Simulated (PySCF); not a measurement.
Gas-phase reaction: GeH3 + C3H6 (propylene) = GeH2 + C3H7 (n-propyl)

Computed with PySCF (xtb for GFN2) and rigid-rotor harmonic-oscillator thermochemistry at 1 bar. † marks an energy on the PBE0/def2-TZVP geometry and frequencies; other levels use their own. MP2 and CCSD(T) freeze the core. 6-31G* has spherical d functions here. Open shells (unrestricted): GeH3 (multiplicity 2), C3H7 (n-propyl) (multiplicity 2); the rest are closed-shell singlets. GFN2 has no spin-polarisation term. B3LYP is the form with VWN-RPA correlation. Ge: all electrons, no relativistic terms. No R ln 2 is added for the mirror-image form of C3H7 (n-propyl). GeH3, GeH2: computed as isolated molecules; such fragments, hydroxides, amides, oligomers or adducts are transient or little studied in the gas. MP2 isn't extrapolated to the basis-set limit; its ΔH°(298 K) is 127.4 kJ in def2-SVP and 131.3 kJ in def2-TZVPP. CCSD(T) isn't extrapolated to the basis-set limit. The harmonic model lacks anharmonicity and excited electronic states, which grow with temperature; levels with a mode under 35 cm⁻¹ are left out. Internal rotation in C3H6 (propylene), C3H7 (n-propyl) is treated as a harmonic vibration of one conformer, which makes the entropy rough. Warning, point group unlike the PBE0 one: C3H7 (n-propyl) (GFN2-xTB).

| level | ΔE electronic, kJ | ΔH°(298 K), kJ | ΔS°(298 K), J/K | ΔG°(1000 K), kJ |
|---|---|---|---|---|
| B3LYP/6-31G* | 90 | 91 | 13 | 77 |
| B3LYP/def2-TZVP† | 102 | 102 | 14 | 86 |
| CCSD(T)/def2-SVP† | 113 | 113 | 14 | 98 |
| GFN2-xTB | 31 | 34 | 20 | 12 |
| HF/def2-TZVP† | 89 | 89 | 14 | 73 |
| MP2/def2-SVP† | 127 | 127 | 14 | 112 |
| MP2/def2-TZVPP† | 131 | 131 | 14 | 116 |
| PBE/def2-TZVP† | 109 | 109 | 14 | 93 |
| PBE0/def2-SVP† | 104 | 104 | 14 | 88 |
| ωB97M-V/def2-TZVP† | 106 | 106 | 14 | 91 |
ΔH° is lowest at GFN2-xTB and highest at MP2/def2-TZVPP†. No reference value is set beside these.
